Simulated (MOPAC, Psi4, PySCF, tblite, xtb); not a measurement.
Dimer F6Si2 ··· H2S (SMILES F[Si](F)(F)[Si](F)(F)F and S), singlet at R = 5.28 Å between the centres of mass, closest contact 2.66 Å (a higher rigid-body minimum at GFN2-xTB). Geometry in Å and degrees:

```
Si
F 1 1.5798
F 1 1.5800 2 108.35
F 1 1.5801 2 108.28 3 117.21
Si 1 2.3311 2 110.51 4 121.43
F 5 1.5798 1 110.52 2 179.77
F 5 1.5800 6 108.35 1 -121.31
F 5 1.5801 6 108.28 7 -117.21
H 3 2.6564 1 118.84 2 111.49
S 9 1.3426 3 141.03 1 2.55
H 10 1.3426 9 92.55 3 -3.23
```

Methods: GFN2-xTB (tblite); SAPT0/jun-cc-pVDZ, frozen core (Psi4); PBE/def2-TZVP, counterpoise-corrected (Psi4); PBE-D3(BJ)/def2-TZVP, counterpoise-corrected (Psi4); wB97X-D/def2-TZVP, counterpoise-corrected (Psi4); HF/aug-cc-pVTZ, counterpoise-corrected (Psi4); MP2/aug-cc-pVTZ = DF-MP2/aug-cc-pVTZ, frozen core, counterpoise-corrected in Psi4 1.11; SCS-MP2/aug-cc-pVTZ = DF-SCS-MP2/aug-cc-pVTZ, frozen core, counterpoise-corrected (Psi4); PM6, restricted, heats of formation (MOPAC); AM1, restricted, heats of formation (MOPAC); GFN1-xTB (xtb); RKS-B3LYP/6-31G* = restricted B3LYP/6-31G*, spherical d, no counterpoise correction run with PySCF 2.14.0; RHF/3-21G = restricted Hartree-Fock/3-21G, no counterpoise correction (PySCF 2.14.0); RKS-BP86/6-31G* = restricted BP86/6-31G*, spherical d, no counterpoise correction run with PySCF 2.14.0; RMP2/6-31G* = restricted MP2 (frozen core)/6-31G*, spherical d, no counterpoise correction in PySCF.

### Question
What interaction energy does each level give?

### Answer

```
method                E_int / kJ/mol
--------------------  --------------
GFN1-xTB                       -8.25
RHF/3-21G                      -6.10
RMP2/6-31G*                    -5.82
GFN2-xTB                       -5.65
PBE-D3(BJ)/def2-TZVP           -5.61
RKS-B3LYP/6-31G*               -4.68
MP2/aug-cc-pVTZ                -4.19
wB97X-D/def2-TZVP              -3.44
SCS-MP2/aug-cc-pVTZ            -2.81
SAPT0/jun-cc-pVDZ              -2.30
PBE/def2-TZVP                  -1.74
RKS-BP86/6-31G*                -1.49
AM1                            -1.21
HF/aug-cc-pVTZ                  1.27
PM6                             1.37
```
